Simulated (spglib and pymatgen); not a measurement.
Space group Cmme (No. 67); a = 2.4667 Å, b = 4.2771 Å, c = 8.1499 Å, α = 90.00°, β = 90.00°, γ = 90.00°

```tsv
atom	site	symmetry	x	y	z
C	8m	m..	0.0000	0.5833	0.2341
```

In the conventional cell, repeated periodically, the C atom at (0.0000, 0.5833, 0.2341) of the first cell is replaced by Sc; no atom relaxes.

Which space group has the crystal after this change?

Monoclinic, point group m (order 2, from 8), Pearson symbol mP8. Sites in one of the equivalent settings:

Space group Pm (No. 6); a = 4.2771 Å, b = 2.4667 Å, c = 8.1499 Å, α = 90.00°, β = 90.00°, γ = 90.00°

| atom | site | symmetry | x | y | z |
|---|---|---|---|---|---|
| C | 1b | m | 0.4167 | 0.5000 | 0.2341 |
| C | 1a | m | 0.0833 | 0.0000 | 0.7659 |
| C | 1b | m | 0.0833 | 0.5000 | 0.2341 |
| C | 1a | m | 0.4167 | 0.0000 | 0.7659 |
| C | 1a | m | 0.9167 | 0.0000 | 0.2341 |
| C | 1b | m | 0.5833 | 0.5000 | 0.7659 |
| Sc | 1a | m | 0.5833 | 0.0000 | 0.2341 |
| C | 1b | m | 0.9167 | 0.5000 | 0.7659 |

The structure is the DFT-relaxed one (GGA, GGA+U or r2SCAN) of Materials Project entry mp-568363. By spglib and pymatgen, symprec 0.01 Å.
